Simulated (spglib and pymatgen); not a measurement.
**Cs₃VSe₄: a form to analyse**

```cif
data_Cs6Se8V2
_chemical_formula_sum 'Cs6 V2 Se8'
_space_group_name_H-M_alt 'I-43m'
_space_group_IT_number 217
_space_group_name_Hall 'I -4 2 3'
_cell_length_a 8.60775
_cell_length_b 8.60775
_cell_length_c 8.60775
_cell_angle_alpha 90.000
_cell_angle_beta 90.000
_cell_angle_gamma 90.000
loop_
_atom_site_label
_atom_site_type_symbol
_atom_site_symmetry_multiplicity
_atom_site_Wyckoff_symbol
_atom_site_fract_x
_atom_site_fract_y
_atom_site_fract_z
_atom_site_occupancy
Cs1 Cs 6 b 0.00000 0.00000 0.50000 1
V1 V 2 a 0.00000 0.00000 0.00000 1
Se1 Se 8 c 0.34646 0.34646 0.34646 1
```

Task: Treat the ions as point charges Cs +1, V +5, Se -2: what are the Madelung potentials and the lattice sum per formula unit?

Result: Ewald energy -186.94 eV per Cs3VSe4 (-18037 kJ/mol). Potentials: Cs (6b) -7.61 V, V (2a) -39.61 V, Se (8c) 19.12 V (zero of potential: the cell average). This is the point-charge term alone, without repulsion, polarisation or covalency.

Structure: Materials Project mp-1120763, relaxed with DFT. By spglib and pymatgen, symprec 0.01 Å.
